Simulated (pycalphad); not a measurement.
Computed with pycalphad from the COST 507 light-alloy database (1999), at 1 atm. The database dates from 1999; later assessments differ in places, in temperatures and in the compounds included. Phase fractions are per mole of atoms.

Question: Give the equilibrium state of Al-0.6131Li-5.684Cu (wt.%) at 760 K.

Answer: fcc, fraction 0.967, with 0.57 Li, 3.4 Cu wt.%; ALCULI_TB, fraction 0.033, with 1.5 Li, 54.8 Cu wt.%.

Question: Give the equilibrium state of Al-0.6131Li-5.684Cu (wt.%) at 560 K.

Answer: fcc, fraction 0.917, with 0.27 Li, 0.28 Cu wt.%; ALCULI_T1, fraction 0.046, with 5.6 Li, 51.1 Cu wt.%; ALCULI_TB, fraction 0.037, with 1.5 Li, 54.8 Cu wt.%.

Database names, with the compositions (at.%) that they take in these runs: ALCULI_TB: Al 60 Cu 32 Li 8; ALCULI_T1: Al 50 Li 25 Cu 25.
